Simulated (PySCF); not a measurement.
All values below come from PBE-D3(BJ)/def2-TZVP // PBE0-D3(BJ)/def2-SVP (PySCF). Gas-phase values, no solvent. One relaxed conformer stands for a flexible species; it need not be the lowest. Excitations are Tamm–Dancoff values on a coarser integration grid. The basis has no diffuse functions, so Rydberg states are missing or too high.

Reference species (SMILES): `[Br][Ge]([Br])([Br])[Br]` (neutral, multiplicity 1).

```
Item                      Result
----------------------  --------
S1 oscillator strength     0.000
LUMO                    -3.73 eV
S1 excitation (TDA)      3.90 eV
HOMO–LUMO gap            3.76 eV
```

Changed species: `[O](C)[Ge]([O]C)([O]C)[O]C` (4 of 4 Br replaced by OCH3; the reference has 0 of 4 Br replaced by OCH3).

### Question
Predict the effect on the S1 oscillator strength, LUMO, S1 excitation (TDA) and HOMO–LUMO gap.

### Answer
the S1 oscillator strength rises by 0.011, to 0.011; the LUMO rises by 2.90 eV, to -0.83 eV; the S1 excitation (TDA) rises by 1.87 eV, to 5.77 eV; the HOMO–LUMO gap rises by 1.86 eV, to 5.62 eV.
